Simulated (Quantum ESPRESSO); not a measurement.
**How far to go with the k-point mesh: Li₂O (I4mm, 3 atoms in the cell)**

```xyz
3
Lattice="0.0000 2.2984 2.2984 2.2984 0.0000 2.2984 2.2984 2.2984 0.0000" Properties=species:S:1:pos:R:3 pbc="T T T"
Li     1.1492     1.1492     1.1492
Li     3.4477     3.4477     3.4477
O      0.0000     0.0000     0.0500
```

Method of the run: LDA (PZ), GBRV 1.5 ultrasoft (LDA) pseudopotentials (plane waves; Quantum ESPRESSO).

Base settings: ecutwfc = 40 Ry; ecutrho = 200 Ry; occupations = smearing; smearing = fd; degauss = 0.00147 Ry; potentials = {Li: li_lda_v1.4.uspp.F.UPF, O: o_lda_v1.2.uspp.F.UPF}; K_POINTS = automatic 9 9 9 0 0 0; conv_thr = 1e-08 Ry; mixing_beta = 0.4.

The second cell is the first with its lattice scaled by 0.98.

Only quantities that move along the ladder and can be compared are tabulated.

The count of work is k-points × plane waves × bands × iterations; it is no time. Core times come from one kind of shared machine, to one figure; runs under 30 s give none.

The starting cell has typed, rounded lattice constants, without a prior relaxation at this level. Its lattice was rescaled by up to half a per cent. One atom was moved a little off its site on purpose. In the base run, with a pressure of about -5 GPa the cell is away from its equilibrium volume at this level.

```csv
K_POINTS,free energy less the last step's (meV/atom),energy of the compressed cell less the first (meV/atom),pressure (GPa),largest difference of a force vector from the last step's (eV/Å),gap on the mesh (eV),count of work / last,core time / last (rough)
automatic 2 2 2 0 0 0,139.07,0.41,-2.48,0.089,4.572,0.0024,–
automatic 3 3 3 0 0 0,8.32,-7.90,-5.04,0.009,5.336,0.0041,–
automatic 4 4 4 0 0 0,0.95,-8.18,-5.15,0.001,4.832,0.0098,–
automatic 5 5 5 0 0 0,0.10,-8.22,-5.16,0.000,5.160,0.014,–
automatic 6 6 6 0 0 0,0.02,-8.23,-5.14,0.000,4.836,0.020,–
automatic 7 7 7 0 0 0,0.00,-8.23,-5.16,0.000,5.007,0.027,–
automatic 8 8 8 0 0 0,0.00,-8.23,-5.17,0.000,4.836,0.040,–
automatic 9 9 9 0 0 0,0.00,-8.23,-5.18,0.000,4.941,0.051,–
automatic 10 10 10 0 0 0,0.00,-8.23,-5.14,0.000,4.836,0.069,–
automatic 11 11 11 0 0 0,0.00,-8.23,-5.15,0.000,4.907,0.086,–
automatic 12 12 12 0 0 0,0.00,-8.23,-5.15,0.000,4.836,0.11,–
automatic 13 13 13 0 0 0,0.00,-8.22,-5.15,0.000,4.887,0.13,–
automatic 14 14 14 0 0 0,0.00,-8.23,-5.16,0.000,4.836,0.17,–
automatic 16 16 16 0 0 0,0.00,-8.23,-5.15,0.000,4.836,0.24,0.2
automatic 18 18 18 0 0 0,0.00,-8.23,-5.15,0.000,4.836,0.33,0.3
automatic 20 20 20 0 0 0,0.00,-8.23,-5.15,0.000,4.836,0.44,0.4
automatic 22 22 22 0 0 0,0.00,-8.23,-5.15,0.000,4.836,0.57,0.5
automatic 24 24 24 0 0 0,0.00,-8.23,-5.15,0.000,4.836,0.72,0.6
automatic 27 27 27 0 0 0,0.00,-8.23,-5.15,0.000,4.848,1.0,1
```

Coarsest K_POINTS that holds the pressure within 0.2 GPa of the last step, with all finer ones: automatic 3 3 3 0 0 0, at 0.0041 of the last step's count of work; the step before is off by 2.7 GPa.

Coarsest K_POINTS that holds the free energy within 5 meV/atom of the last step, with all finer ones: automatic 4 4 4 0 0 0, at 0.0098 of the last step's count of work; the step before is off by 8.3 meV/atom.

Coarsest K_POINTS that holds the energy of the compressed cell less the first within 0.5 meV/atom of the last step, with all finer ones: automatic 3 3 3 0 0 0, at 0.0041 of the last step's count of work; the step before is off by 8.6 meV/atom.

The energy difference between the two cells stays within 1 meV/atom of the last step's from automatic 3 3 3 0 0 0 on, the total only from automatic 4 4 4 0 0 0 on: much of the error is common to both cells and cancels.

The gap on the mesh jumps up and down from mesh to mesh; it is no smooth measure of convergence.
